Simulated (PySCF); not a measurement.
Gas-phase reaction: AlCl3 + NH3 ⇌ AlCl3.NH3

Computed with PySCF (xtb for GFN2) and rigid-rotor harmonic-oscillator thermochemistry at 1 bar. † marks an energy on the PBE0/def2-TZVP geometry and frequencies; other levels use their own. CCSD(T) freezes the core. 6-31G* has spherical d functions here. All species are closed-shell singlets. B3LYP is the form with VWN-RPA correlation. Adducts (AlCl3.NH3) have no counterpoise correction, and HF, PBE, BLYP, B3LYP and PBE0 lack dispersion. CCSD(T) isn't extrapolated to the basis-set limit. The harmonic model lacks anharmonicity and excited electronic states, which grow with temperature; levels with a mode under 35 cm⁻¹ are left out. Soft modes under 120 cm⁻¹ make the harmonic entropy rough for AlCl3.NH3.

```json
[
 {"level": "B3LYP/6-31G*", "ΔE electronic, kJ": "-174", "ΔH°(298 K), kJ": "-164", "ΔS°(298 K), J/K": "-130", "ΔG°(600 K), kJ": "-87"},
 {"level": "B3LYP/def2-TZVP†", "ΔE electronic, kJ": "-147", "ΔH°(298 K), kJ": "-137", "ΔS°(298 K), J/K": "-134", "ΔG°(600 K), kJ": "-57"},
 {"level": "CCSD(T)/def2-SVP†", "ΔE electronic, kJ": "-176", "ΔH°(298 K), kJ": "-166", "ΔS°(298 K), J/K": "-134", "ΔG°(600 K), kJ": "-86"},
 {"level": "GFN2-xTB", "ΔE electronic, kJ": "-106", "ΔH°(298 K), kJ": "-101", "ΔS°(298 K), J/K": "-124", "ΔG°(600 K), kJ": "-28"},
 {"level": "HF/6-31G*", "ΔE electronic, kJ": "-175", "ΔH°(298 K), kJ": "-164", "ΔS°(298 K), J/K": "-136", "ΔG°(600 K), kJ": "-83"},
 {"level": "HF/def2-TZVP†", "ΔE electronic, kJ": "-154", "ΔH°(298 K), kJ": "-144", "ΔS°(298 K), J/K": "-134", "ΔG°(600 K), kJ": "-65"},
 {"level": "PBE/def2-TZVP†", "ΔE electronic, kJ": "-152", "ΔH°(298 K), kJ": "-142", "ΔS°(298 K), J/K": "-134", "ΔG°(600 K), kJ": "-62"},
 {"level": "PBE0/def2-SVP†", "ΔE electronic, kJ": "-185", "ΔH°(298 K), kJ": "-175", "ΔS°(298 K), J/K": "-134", "ΔG°(600 K), kJ": "-96"},
 {"level": "LDA/def2-TZVP†", "ΔE electronic, kJ": "-187", "ΔH°(298 K), kJ": "-176", "ΔS°(298 K), J/K": "-134", "ΔG°(600 K), kJ": "-97"},
 {"level": "ωB97M-V/def2-TZVP†", "ΔE electronic, kJ": "-168", "ΔH°(298 K), kJ": "-158", "ΔS°(298 K), J/K": "-134", "ΔG°(600 K), kJ": "-79"},
 {"level": "ωB97X-V/def2-TZVP†", "ΔE electronic, kJ": "-170", "ΔH°(298 K), kJ": "-160", "ΔS°(298 K), J/K": "-134", "ΔG°(600 K), kJ": "-81"}
]
```
ΔH° is lowest at LDA/def2-TZVP† and highest at GFN2-xTB. No reference value is set beside these.
